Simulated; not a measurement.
# 2H-HfCl2 bilayer (2H stacking) in a perpendicular field

Wanted: the out-of-plane response of the 2H-HfCl2 bilayer (2H stacking). A positive field points along +c.

Calculated with an electronic-structure code; plane-wave DFT, PBE-D3(BJ), built-in PAW, in the first sound run; inputs show where later runs differ.

Report form: the programs' logs are mostly left out.

### 1. The starting structure

The cell holds 6 atoms: 4 Cl and 2 Hf. Its edges and angles: a = 3.561 Å, b = 3.561 Å, c = 51.217 Å, α = 90.0°, β = 90.0°, γ = 120.0°. Regions: layer 1: 2H-HfCl2, 3 atoms (2 Cl and 1 Hf); layer 2: 2H-HfCl2, 3 atoms (2 Cl and 1 Hf). Vacuum lies along c.

### 2. Relaxing the slab

The starting cell is a guess, so the in-plane lattice and the atoms are relaxed first, with the slab cut off from its images along the normal.

input.yaml reads:

```yaml
crystal:
  lattice:
    - [3.5607, 0.0, 0.0]
    - [-1.78035, 3.0836566553, 0.0]
    - [0.0, 0.0, 51.2169069182]
  atoms:
    - { symbol: Cl, position: [0.3333333333, 0.6666666667, 0.4012346945] }
    - { symbol: Hf, position: [0.0, 0.0, 0.4354856252] }
    - { symbol: Cl, position: [0.3333333333, 0.6666666667, 0.4697365559] }
    - { symbol: Cl, position: [0.0, 0.0, 0.5302634441] }
    - { symbol: Hf, position: [0.3333333333, 0.6666666667, 0.5645143748] }
    - { symbol: Cl, position: [0.0, 0.0, 0.5987653055] }
  periodic: [true, true, false]
kpoints:
  mp_grid: { grid: [12, 12, 1] }
hamiltonian:
  xc: pbe
  dispersion: d3bj
scf:
  occupations: { method: fermi_dirac, width: 0.05 }
  convergence: { dr2_threshold: 1.0e-09 }
relax:
  f_tol: 0.004
  max_steps: 90
  cell: {}
output:
  write_potential: true
  write_density: true
  volumetric_format: npy
```

Command:

```console
dft run input.yaml --threads 4 --pin off --max-ram 6144MiB --backend cpu --events-out ev --progress --plain --runs-dir out
```

Run time: 73 s. Hardware: 4 threads of Arm Neoverse V1, shared host; peak memory 1.2 GiB.

The steps of the relaxation:

| step | energy less that of the first step (eV) | largest force component (eV/Å) | volume (Å³) |
| --- | --- | --- | --- |
| 1 | 0.0000 | 0.8054 | 562.36 |
| 2 | -0.7313 | 0.5025 | 507.87 |
| 3 | -0.7968 | 0.3050 | 476.36 |
| 4 | -0.8302 | 0.0315 | 488.47 |
| 5 | -0.8327 | 0.0124 | 488.00 |
| 6 | -0.8332 | 0.0096 | 488.02 |
| 7 | -0.8332 | 0.0036 | 487.86 |
| 8* | -0.8317 | 0.0038 | 487.86 |

Relaxation steps marked * repeat the geometry before them on a plane-wave basis chosen anew for their cell, so energy and pressure can jump there.

Forces are held to the 12 operations that the run works with; a distortion that breaks them can't arise in this run.

| cell as run | before | after | change |
| --- | --- | --- | --- |
| a (Å) | 3.561 | 3.316 | -6.9 % |
| b (Å) | 3.561 | 3.316 | -6.9 % |

The atoms that moved most (Å, along periodic axes as changes of fractional coordinates times the final cell, across vacuum about the mean position):

| atom | dx | dy | dz | length |
| --- | --- | --- | --- | --- |
| Cl6 | 0.000 | 0.000 | -0.060 | 0.060 |
| Cl1 | 0.000 | 0.000 | 0.060 | 0.060 |
| Hf2 | 0.000 | 0.000 | 0.041 | 0.041 |
| Hf5 | 0.000 | 0.000 | -0.041 | 0.041 |
| Cl4 | 0.000 | 0.000 | -0.018 | 0.018 |
| Cl3 | 0.000 | 0.000 | 0.018 | 0.018 |

Final coordinates:

```xyz
6
Lattice="3.3165 0.0000 0.0000 -1.6582 2.8721 0.0000 0.0000 0.0000 51.2169" Properties=species:S:1:pos:R:3
Cl    0.0000    1.9148   20.6101
Hf    0.0000    0.0000   22.3455
Cl    0.0000    1.9148   24.0761
Cl    0.0000    0.0000   27.1408
Hf    0.0000    1.9148   28.8714
Cl    0.0000    0.0000   30.6069
```

The lattice constant a goes from 3.561 to 3.316 Å.

### 3. Single point, field 0, start network

A sawtooth potential applies the field, turning back in the middle of the vacuum. With the dipole correction the typed value is the field outside the slab. The induced dipole is small, so the SCF threshold is tight.

The cell differs from the one that the last finished run ended in (c 51.217 → 27.997 Å).

input.yaml reads:

```yaml
crystal:
  lattice:
    - [3.3164561911, 0.0, 0.0]
    - [-1.6582280955, 2.872135312, 0.0]
    - [0.0, 0.0, 27.9967940724]
  atoms:
    - { symbol: Cl, position: [0.3333333333, 0.6666666667, 0.3214653784] }
    - { symbol: Hf, position: [0.0, 0.0, 0.3834517175] }
    - { symbol: Cl, position: [0.3333333333, 0.6666666667, 0.4452672853] }
    - { symbol: Cl, position: [0.0, 0.0, 0.5547327147] }
    - { symbol: Hf, position: [0.3333333333, 0.6666666667, 0.6165482825] }
    - { symbol: Cl, position: [0.0, 0.0, 0.6785346216] }
kpoints:
  mp_grid: { grid: [18, 18, 1] }
  band_path:
    path: [[0, 0, 0], [0.5, 0, 0], [0.33333333, 0.33333333, 0], [0, 0, 0]]
    npoints: 16
hamiltonian:
  xc: pbe
  dispersion: d3bj
scf:
  occupations: { method: fermi_dirac, width: 0.05 }
  convergence: { dr2_threshold: 1.0e-10 }
efield:
  axis: 3
  dipole_correction: true
  ramp_position: 0.97
  ramp_width: 0.06
  amplitude: 0
output:
  dos: { projected: true, e_range: [-6, 5] }
  bader: true
  write_potential: true
  write_density: true
  volumetric_format: npy
  elf: true
```

Elapsed: 28 s, on 4 threads; peak memory 0.9 GiB.

Numbers from this step:

```
dipole along the normal            : -4.28e-7 e·Å
gap along the path                 : 0.8435 eV
smallest direct gap along the path : 1.726 eV
ionisation energy, upper face      : 3.683 eV
electron affinity, upper face      : 2.840 eV
gap, the smaller of path and mesh  : 0.8435 eV
```

Running mean over a fixed 2.8 Å (it still follows the layers) of the planar mean; the ramp of the sawtooth is left out. Table of electron's electrostatic potential energy less the Fermi level by z:

| z (Å) | electron's electrostatic potential energy less the Fermi level (eV) |
| --- | --- |
| 4 | 3.29 |
| 5 | 3.29 |
| 6 | 3.27 |
| 7 | 2.66 |
| 8 | -1.46 |
| 9 | -5.47 |
| 10 | -9.87 |
| 11 | -9.50 |
| 12 | -8.12 |
| 13 | -3.27 |
| 14 | -1.30 |
| 15 | -3.28 |
| 16 | -8.14 |
| 17 | -9.49 |
| 18 | -9.86 |
| 19 | -5.46 |
| 20 | -1.45 |
| 21 | 2.67 |
| 22 | 3.27 |
| 23 | 3.29 |
| 24 | 3.29 |

The density of states has structure finer than the step of the table below, so its rows give means over 0.2 eV, whole bins alone (the curve runs from -6 to 1.69 eV). Peaks (eV: height): -5.94: 15.9, -5.86: 14.4, -5.09: 10.5, -1.31: 14.2, 0.75: 5.33.

Density of states against energy, zero at the Fermi level of the run, which the smearing sets inside the gap; means over each step:

| energy (eV) | density of states (states/eV a cell) |
| --- | --- |
| -5.8 | 11.2 |
| -5.6 | 7.70 |
| -5.4 | 7.25 |
| -5.2 | 9.50 |
| -5.0 | 3.99 |
| -4.8 | 0.639 |
| -4.6 | 0 |
| -4.4 | 0 |
| -4.2 | 0 |
| -4.0 | 0 |
| -3.8 | 0 |
| -3.6 | 0 |
| -3.4 | 0 |
| -3.2 | 0 |
| -3.0 | 0 |
| -2.8 | 0 |
| -2.6 | 0 |
| -2.4 | 0 |
| -2.2 | 0 |
| -2.0 | 0 |
| -1.8 | 1.03 |
| -1.6 | 3.96 |
| -1.4 | 7.53 |
| -1.2 | 4.43 |
| -1.0 | 1.42 |
| -0.8 | 1.04 |
| -0.6 | 0.798 |
| -0.4 | 0.169 |
| -0.2 | 0 |
| 0.0 | 0 |
| 0.2 | 0 |
| 0.4 | 0.224 |
| 0.6 | 1.96 |
| 0.8 | 3.36 |
| 1.0 | 2.36 |
| 1.2 | 2.40 |
| 1.4 | 2.31 |

Projected DOS per atom over height of the atomic layer and energy from the Fermi level. Layers: Cl Hf Cl Cl Hf Cl from below.

Ten even steps from '_' (0.00 states/eV) to '@' (2.69 states/eV), each cell a mean:
```
__--____--__
__--____--__
__--____--__
__..____..__
____________
____________
__..____..__
__::____::__
__%%____%%__
__++____++__
____________
____________
____________
____________
____________
____________
____________
____________
____________
**..****..**
**__****__**
@@..@@@@..@@
```
Columns: height of the atomic layer (Å) from 9 to 19.0 (not evenly spaced); rows upwards: energy from the Fermi level (eV) from -5.96 to 1.69.

Electronic bands along the path, in eV, zero at the Fermi level of the run, which the smearing sets inside the gap:

| point | band 37 | band 38 | band 39 | band 40 | band 41 | band 42 | band 43 | band 44 |
| --- | --- | --- | --- | --- | --- | --- | --- | --- |
| Γ | -4.79 | -4.79 | -1.43 | -1.12 | 0.93 | 0.93 | 0.97 | 0.97 |
| halfway | -5.14 | -5.08 | -1.48 | -1.42 | 0.79 | 1.05 | 1.84 | 1.95 |
| M | -5.25 | -5.18 | -1.81 | -1.69 | 1.95 | 2.19 | 2.31 | 2.62 |
| halfway | -5.96 | -5.87 | -1.20 | -1.11 | 2.11 | 2.31 | 2.41 | 2.46 |
| K | -6.02 | -6.02 | -0.44 | -0.39 | 1.78 | 2.16 | 2.25 | 2.25 |
| halfway | -5.42 | -5.36 | -1.34 | -1.29 | 0.57 | 0.86 | 2.17 | 2.41 |
| Γ | -4.79 | -4.79 | -1.43 | -1.12 | 0.93 | 0.93 | 0.97 | 0.97 |

Electrostatic potential energy in the ca plane at fractional y = 0.667, with atoms of Cl and Hf within 0.2 Å of it. With pseudopotentials it is smooth inside the atoms' cores, unlike the true potential.

Ten even steps from '0' (-43 eV) to '9' (7 eV), each cell a mean:
```
99999999999999999999998766789999999998888888
99999999999999999999998766789999999988889989
99999999999999999999988777788999999998888877
99999999999999999986578888886568999999987534
99999999999999999840037888862015999999985111
99999999999999999710006899840003899999973111
99999999999999999720017899850004899999974111
99999999999999999963258888874247999999986312
99999999999999999998888877888889999999888766
```
Columns run along c (16.0 Å, from fractional 0.07 to 0.64 of the cell; values clipped at the 3rd and 97th percentile), rows up along a (3.3 Å). Atoms in or near the plane, at fractional coordinates: Cl at (0.32, 0.33), Cl at (0.45, 0.33), Hf at (0.62, 0.33).

ELF in the ca plane at fractional y = 0.667, with atoms of Cl and Hf within 0.2 Å of it. It is the smooth field of the valence electrons, not physical close to the nuclei.

Values, 5 rows by 16 columns, each cell a mean:
```
0.00 0.00 0.00 0.00 0.00 0.01 0.09 0.17 0.19 0.21 0.16 0.09 0.20 0.75 0.54 0.25
0.00 0.00 0.00 0.00 0.00 0.08 0.45 0.57 0.19 0.19 0.55 0.42 0.12 0.63 0.39 0.26
0.00 0.00 0.00 0.00 0.01 0.32 0.84 0.75 0.41 0.36 0.75 0.83 0.12 0.15 0.26 0.76
0.00 0.00 0.00 0.00 0.02 0.36 0.85 0.62 0.45 0.40 0.63 0.84 0.16 0.08 0.32 0.82
0.00 0.00 0.00 0.00 0.01 0.17 0.68 0.78 0.26 0.24 0.76 0.66 0.09 0.45 0.28 0.42
```
Columns run along c (16.0 Å, from fractional 0.07 to 0.64 of the cell), rows up along a (3.3 Å). Atoms in or near the plane, at fractional coordinates: Cl at (0.32, 0.33), Cl at (0.45, 0.33), Hf at (0.62, 0.33).

Valence density in the ca plane at fractional y = 0.667, with atoms of Cl and Hf within 0.2 Å of it. It is the smooth field of the valence electrons, not physical close to the nuclei.

Ten steps, logarithmic in the rise over the least value, from '0' (0 e/Å³) to '9' (28 e/Å³), each cell a mean:
```
00000000000000000000001222110000000012211111
00000000000000000000001232100000000012211111
00000000000000000001111122111110000011111111
00000000000000000123321111122321000001111354
00000000000000000234432111134443100000013688
00000000000000000243243101134233200000014899
00000000000000000233342101134343100000014799
00000000000000000133332111123332100000112566
00000000000000000012211111112211000011111222
```
Columns run along c (16.0 Å, from fractional 0.07 to 0.64 of the cell), rows up along a (3.3 Å). Atoms in or near the plane, at fractional coordinates: Cl at (0.32, 0.33), Cl at (0.45, 0.33), Hf at (0.62, 0.33).

The gap is 0.84 eV, with the valence edge 3.68 eV and the conduction edge 2.84 eV under the upper vacuum level. Spin-orbit coupling, left out in this run, matters for the bands of elements this heavy.

### 4. Single point, field 0.1 V/Å

input.yaml, as its differences from that of step 3:

```diff
@@ -26,8 +26,6 @@
   dipole_correction: true
-  ramp_position: 0.97
-  ramp_width: 0.06
-  amplitude: 0
+  ramp_position: 0.9543
+  ramp_width: 0.0914
+  amplitude: 0.1
 output:
-  dos: { projected: true, e_range: [-6, 5] }
-  bader: true
   write_potential: true
@@ -35,2 +33 @@
   volumetric_format: npy
-  elf: true
```

Wall time 24 s (4 threads); peak memory 0.85 GiB.

The dipole is 0.0517 e·Å, and the gap 0.759 eV.

### 5. Atoms held, field -0.1 V/Å

input.yaml, as its differences from that of step 4:

```diff
@@ -28,3 +28,3 @@
   ramp_width: 0.0914
-  amplitude: 0.1
+  amplitude: -0.1
 output:
```

It took 24 s on 4 threads; peak memory 0.86 GiB; 94 s of CPU time.

The dipole is -0.0517 e·Å, and the gap 0.759 eV.

### 6. Atoms held, field 0.2 V/Å

input.yaml, as its differences from that of step 5:

```diff
@@ -28,3 +28,3 @@
   ramp_width: 0.0914
-  amplitude: -0.1
+  amplitude: 0.2
 output:
```

The job ended after 24 s (4 threads; peak memory 0.86 GiB).

The dipole is 0.104 e·Å, and the gap 0.624 eV.

### 7. Single point, field -0.2 V/Å

input.yaml, as its differences from that of step 6:

```diff
@@ -28,3 +28,3 @@
   ramp_width: 0.0914
-  amplitude: 0.2
+  amplitude: -0.2
 output:
```

Run time: 25 s. Hardware: 4 threads; peak memory 0.86 GiB; 97 s of CPU time.

The dipole is -0.104 e·Å, and the gap 0.624 eV.

### 8. Single point, field 0.35 V/Å

input.yaml, as its differences from that of step 7:

```diff
@@ -26,6 +26,8 @@
   dipole_correction: true
-  ramp_position: 0.9543
-  ramp_width: 0.0914
-  amplitude: -0.2
+  ramp_position: 0.9334
+  ramp_width: 0.1333
+  amplitude: 0.35
 output:
+  dos: { projected: true, e_range: [-6, 5] }
+  bader: true
   write_potential: true
@@ -33 +35,2 @@
   volumetric_format: npy
+  elf: true
```

Wall time 32 s (4 threads); peak memory 0.88 GiB; 2.1 min of CPU time.

The dipole is 0.182 e·Å, and the gap 0.412 eV.

### 9. Response, atoms held

This step: plane-wave DFT, PBE-D3(BJ), built-in PAW; response to a field along the normal, atoms held.

The dipoles give the slope, and the difference of two potentials shows where the field is screened.

Numbers from this step:

| Item | Value |
| --- | --- |
| equivalent conductor thickness p/(ε₀AE) | 9.825 Å |
| distance between the outer atoms | 9.997 Å |

Dipole of the cell against applied field:

| applied field (V/Å) | dipole of the cell (e·Å) |
| --- | --- |
| -0.200 | -0.104 |
| -0.100 | -0.0517 |
| 0.000 | -4.3e-7 |
| 0.100 | 0.0517 |
| 0.200 | 0.104 |
| 0.350 | 0.182 |

Local field over the applied field, running mean. From the potentials at -0.1 and 0.1 V/Å; running mean over 2.5 Å. The local field over applied field by z:

| z (Å) | local field over applied field |
| --- | --- |
| 5 | 0.997 |
| 6 | 0.979 |
| 7 | 0.859 |
| 8 | 0.547 |
| 9 | 0.245 |
| 10 | 0.120 |
| 11 | 0.120 |
| 12 | 0.150 |
| 13 | 0.340 |
| 14 | 0.464 |
| 15 | 0.340 |
| 16 | 0.150 |
| 17 | 0.120 |
| 18 | 0.120 |
| 19 | 0.245 |
| 20 | 0.548 |
| 21 | 0.859 |
| 22 | 0.979 |
| 23 | 0.997 |

Electrons, planar mean, per unit field. The induced electron density by z:

| z (Å) | induced electron density (e/Å³ per V/Å) |
| --- | --- |
| 4.5 | 4.7e-6 |
| 5.0 | 1.3e-5 |
| 5.5 | 3.5e-5 |
| 6.0 | 9.5e-5 |
| 6.5 | 2.7e-4 |
| 7.0 | 7.2e-4 |
| 7.5 | 0.00185 |
| 8.0 | 0.00348 |
| 8.5 | 0.00263 |
| 9.0 | 0.00108 |
| 9.5 | -4.0e-4 |
| 10.0 | -4.0e-4 |
| 10.5 | 6.5e-4 |
| 11.0 | -5.1e-4 |
| 11.5 | 4.4e-4 |
| 12.0 | 2.6e-4 |
| 12.5 | -0.00111 |
| 13.0 | -0.00263 |
| 13.5 | -0.00256 |
| 14.0 | 8.9e-6 |
| 14.5 | 0.00258 |
| 15.0 | 0.00262 |
| 15.5 | 0.00110 |
| 16.0 | -2.6e-4 |
| 16.5 | -4.3e-4 |
| 17.0 | 5.1e-4 |
| 17.5 | -6.6e-4 |
| 18.0 | 4.1e-4 |
| 18.5 | 3.9e-4 |
| 19.0 | -0.00109 |
| 19.5 | -0.00264 |
| 20.0 | -0.00348 |
| 20.5 | -0.00184 |
| 21.0 | -7.2e-4 |
| 21.5 | -2.6e-4 |
| 22.0 | -9.4e-5 |
| 22.5 | -3.4e-5 |
| 23.0 | -1.3e-5 |
| 23.5 | -4.7e-6 |

The smaller of the gaps on the path and on the k-mesh, counted as 0 under 0.03 eV. Table of gap by applied field:

| applied field (V/Å) | gap (eV) |
| --- | --- |
| -0.200 | 0.624 |
| -0.100 | 0.759 |
| 0.000 | 0.844 |
| 0.100 | 0.759 |
| 0.200 | 0.624 |
| 0.350 | 0.412 |

By hand: between -0.1 and 0.1 V/Å the dipole changes by 0.1034 e·Å, a slope of 0.5172 e·Å²/V. A perfect conductor of thickness t has p = ε₀AEt, so t = 180.95 × 0.5172 / 9.525 = 9.82 Å (e/ε₀ = 180.95 V·Å, A in Å²).

The induced dipole is that of a conductor 9.82 Å thick.

### 10. With spin-orbit coupling, k-mesh 12×12×1

This step: plane-wave DFT, PBE, fully relativistic PAW with spin-orbit coupling.

Heavy atoms split their bands by spin-orbit coupling, so this run uses fully relativistic files and two-component states.

input.yaml, as its differences from that of step 8:

```diff
@@ -13,3 +13,3 @@
 kpoints:
-  mp_grid: { grid: [18, 18, 1] }
+  mp_grid: { grid: [12, 12, 1] }
   band_path:
@@ -19,6 +19,9 @@
   xc: pbe
-  dispersion: d3bj
+  pseudopotentials: { kind: paw_fr }
+magnetization:
+  noncollinear: true
+  spin_orbit: true
 scf:
   occupations: { method: fermi_dirac, width: 0.05 }
-  convergence: { dr2_threshold: 1.0e-10 }
+  convergence: { dr2_threshold: 1.0e-09 }
 efield:
@@ -26,8 +29,6 @@
   dipole_correction: true
-  ramp_position: 0.9334
-  ramp_width: 0.1333
-  amplitude: 0.35
+  ramp_position: 0.97
+  ramp_width: 0.06
+  amplitude: 0
 output:
-  dos: { projected: true, e_range: [-6, 5] }
-  bader: true
   write_potential: true
@@ -35,2 +36 @@
   volumetric_format: npy
-  elf: true
```

Elapsed: 2.2 min, on 4 threads; peak memory 2.5 GiB.

Numbers from this step:

- dipole along the normal: -2.40e-6 e·Å
- gap along the path: 0.8223 eV
- smallest direct gap along the path: 1.701 eV
- ionisation energy, upper face: 3.678 eV
- electron affinity, upper face: 2.856 eV
- gap, the smaller of path and mesh: 0.8223 eV

The electronic bands at the labelled points (eV, zero at the Fermi level of the run, which the smearing sets inside the gap):

| point | band 77 | band 78 | band 79 | band 80 | band 81 | band 82 | band 83 | band 84 |
| --- | --- | --- | --- | --- | --- | --- | --- | --- |
| Γ | -1.43 | -1.43 | -1.12 | -1.12 | 0.76 | 0.76 | 0.80 | 0.80 |
| halfway | -1.48 | -1.48 | -1.42 | -1.42 | 0.76 | 0.76 | 1.02 | 1.02 |
| M | -1.81 | -1.81 | -1.70 | -1.70 | 1.92 | 1.92 | 2.12 | 2.12 |
| halfway | -1.21 | -1.21 | -1.11 | -1.11 | 2.03 | 2.03 | 2.28 | 2.28 |
| K | -0.46 | -0.46 | -0.39 | -0.39 | 1.71 | 1.71 | 2.07 | 2.07 |
| halfway | -1.35 | -1.35 | -1.28 | -1.28 | 0.54 | 0.54 | 0.86 | 0.86 |
| Γ | -1.43 | -1.43 | -1.12 | -1.12 | 0.76 | 0.76 | 0.80 | 0.80 |

The gap is 0.82 eV, with the valence edge 3.68 eV and the conduction edge 2.86 eV under the upper vacuum level.

(Part 1 of 2 ends here.)

[Logs are printed without paths, hosts, clocks, repeated set-up lines and the standing remarks that a program may print on its own settings, such as how far it seeks lower states.]

[Hosts, paths, dates, database ids (printed as entryN), source tags and the programs' standing remarks are cut or masked in the printed files.]

[Maps of the electrostatic potential energy from the program leave out the sawtooth potential of an applied field or a dipole correction, so their vacuum need not be flat; planar profiles and work functions include it.]

[The density of states shown here was stored with 400 of the rows of the run's finer table, so its peaks can read low, often by over a quarter, or be missed, and its means over a window can be off by a tenth or more.]
